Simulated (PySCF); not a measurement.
PySCF input for GeBr4, SMILES [Br][Ge]([Br])([Br])[Br], B3LYP/pcSseg-1. The structure is a stationary point at B3LYP-D3(BJ)/def2-SVP. The isomer is the one that the SMILES or the coordinates give; other isomers of the formula were not compared.

```python
import numpy as np
from pyscf import gto, scf, dft
from pyscf.prop.nmr import rks as nmr

mol = gto.M(
    atom='''
    Br   -1.33122412    1.33122412    1.33122412
    Ge    0.00000000    0.00000000    0.00000000
    Br    1.33122412    1.33122412   -1.33122412
    Br    1.33122412   -1.33122412    1.33122412
    Br   -1.33122412   -1.33122412   -1.33122412
    ''',
    basis='pcSseg-1',
    charge=0,
    spin=0,
    max_memory=1600,
    verbose=3,
)
mf = dft.RKS(mol, xc='b3lyp').density_fit(auxbasis='def2-universal-jkfit')
mf.grids.level = 3
mf.conv_tol = 1e-10
mf.max_cycle = 100
mf.kernel()
n = nmr.NMR(mf)
n.verbose = 2
n.max_cycle_cphf = 60
sigma = n.kernel()
print('atom   isotropic/ppm   span/ppm')
for i, s in enumerate(sigma):
    w = np.linalg.eigvalsh((s + s.T) / 2)
    print(f'{mol.atom_symbol(i):2s}{i + 1:3d} {w.mean():14.3f} {w[2] - w[0]:11.3f}')
```

Log of the run:

```
converged SCF energy = -12372.6630334921
atom   isotropic/ppm   span/ppm
Br  1       1752.437    1440.564
Ge  2       1042.296       0.000
Br  3       1752.437    1440.564
Br  4       1752.437    1440.564
Br  5       1752.437    1440.564
```

The calculation finished and met its thresholds.

Cost: around 2.6 core-minutes (rough).
